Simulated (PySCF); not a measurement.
Gas-phase reaction: 3 CH₄ ⇌ C₃H₆ (cyclic) + 3 H₂

Computed with PySCF and rigid-rotor harmonic-oscillator thermochemistry at 1 bar. Table values come from the NASA 1993 polynomials. † marks an energy on the PBE0/def2-TZVP geometry and frequencies. All species are closed-shell singlets. The harmonic model lacks anharmonicity and excited electronic states, which grow with temperature; levels with a mode under 35 cm⁻¹ are left out.

log10 K (1 bar standard state):

```
T (K)  table  BLYP/def2-TZVP†  PBE0/def2-QZVP†  PBE0/def2-SVP†
-----  -----  ---------------  ---------------  --------------
1200    -7.1             -7.3             -7.5            -7.6
1400    -5.3             -5.4             -5.5            -5.7
1600    -3.8             -3.9             -4.1            -4.2
2000    -1.9             -1.9             -2.0            -2.1
2500    -0.3             -0.2             -0.3            -0.4
```
Ten kJ in ΔG° is worth 0.44 decades in K at 1200 K and 0.21 at 2500 K.
